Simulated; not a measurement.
The Bader charge of Au in a series of structures.

Cell A: Ag3Au (Cu3Au type, Pm-3m), 4 atoms in the cell; this is a cell from a database of computed structures that this text hasn't matched to a measured one, k-point mesh 12×12×12 on the run's own vectors.
```
Ag3Au
1.0
    4.14745     0.00000     0.00000
    0.00000     4.14745     0.00000
    0.00000     0.00000     4.14745
Ag Au
3 1
Direct
  0.50000   0.00000   0.50000
  0.00000   0.50000   0.50000
  0.50000   0.50000   0.00000
  0.00000   0.00000   0.00000
```

Cell B: AgAu (P4/mmm), 2 atoms in the cell; this is a structure built by hand that this text hasn't matched to a measured one, k-point mesh 16×16×12 on the run's own vectors.
```
CELL_PARAMETERS angstrom
      2.92063     0.00000     0.00000
      0.00000     2.92063     0.00000
      0.00000     0.00000     4.18202
ATOMIC_POSITIONS crystal
  Ag 0.50000 0.50000 0.50000
  Au 0.00000 0.00000 0.00000
```

Computed with an electronic-structure code (plane waves, PAW), the program's default PAW set, cutoff 500 eV. The structures are at rest with PBE; other levels are single points on them. Neutral cells; Fermi-Dirac smearing of at most 0.10 eV in the solids, energies taken to zero width. The lattices are those relaxed with PBE, so at other levels the solids can be strained. The runs are scalar-relativistic, without spin-orbit coupling. A dispersion term ran beside these levels; it doesn't touch the electrons. Electrons of density maxima off the nuclei are shared among the atoms. Mean over the atoms, with the range where they differ; positive means electrons lost.

Predict the Bader charge of Au (e) of each cell with r2SCAN.


```
cell  r2SCAN
----  ------
A      -0.36
B      -0.22
```

With r2SCAN the value of B exceeds that of A by 0.14 e.

The program is a quantum-chemistry and plane-wave code.
